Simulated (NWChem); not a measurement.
A series in which one site is exchanged, each optimised at PBE0/def2-SVP with NWChem, gas phase unless a solvent is named. All stand in one matching conformer (torsions within 35°), which need not be the lowest.  Shieldings are non-relativistic GIAO values without spin-orbit effects.

A: C[O][Al]([F])[F] (CH₃AlF₂O; site = Al)
B: [Ga]([O]C)([F])[F] (CH₃F₂GaO; site = Ga)
C: COB(F)F (CH3BF2O; site = B)

| quantity | A | B | C |
|---|---|---|---|
| dipole (D), PBE0/def2-SVP | [?] | 2.20 | 2.34 |
| static polarisability, CAM-B3LYP/def2-SVPD (bohr³) | [?] | 40.6 | 31.3 |
| lowest singlet excitation, CAM-B3LYP/def2-SVPD, TDA (eV) | [?] | 5.67 | 8.52 |
| 13C shift against tetramethylsilane, PBE/pcSseg-1 (ppm) | [?] | 60.2 | 54.4 |

Q: Complete the blanks.

A: 
- dipole (D), PBE0/def2-SVP, A: 2.21
- static polarisability, CAM-B3LYP/def2-SVPD (bohr³), A: 37.2
- lowest singlet excitation, CAM-B3LYP/def2-SVPD, TDA (eV), A: 6.49
- 13C shift against tetramethylsilane, PBE/pcSseg-1 (ppm), A: 56.2
